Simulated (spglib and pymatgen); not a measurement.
## YBiTe3 structure problem

This cell was written in a non-standard basis with a shifted origin.

```
YBiTe3
1.0
   -2.20367     3.81686     0.00000
   -4.40733    -2.54457    10.53721
    2.20367     3.81686     0.00000
Bi Te Y
1 3 1
Cartesian
  0.45145   4.82751   1.47015
 -1.75220   1.01067   7.24728
 -3.95591  -0.26167  10.30771
 -1.75224   3.55519   3.67148
 -3.95589   2.28294   5.61423
```

### Question
Determine the space group and list the independent atoms.

### Answer
Trigonal, point group 3m, Pearson symbol hR5; the primitive cell holds 5 atoms. Sites, in one of the equivalent choices of origin:

Space group R3m, hexagonal axes (No. 160); a = 4.407 Å, b = 4.407 Å, c = 31.612 Å, α = 90.00°, β = 90.00°, γ = 120.00°

```json
[
 {"atom": "Y", "site": "3a", "symmetry": "3m", "x": "0.0000", "y": "0.0000", "z": "0.6015"},
 {"atom": "Bi", "site": "3a", "symmetry": "3m", "x": "0.0000", "y": "0.0000", "z": "0.3993"},
 {"atom": "Te", "site": "3a", "symmetry": "3m", "x": "0.0000", "y": "0.0000", "z": "0.9963"},
 {"atom": "Te", "site": "3a", "symmetry": "3m", "x": "0.0000", "y": "0.0000", "z": "0.7864"},
 {"atom": "Te", "site": "3a", "symmetry": "3m", "x": "0.0000", "y": "0.0000", "z": "0.2165"}
]
```

Structure: Materials Project mp-1215930, relaxed with DFT. (spglib and pymatgen; tolerance 0.01 Å.)
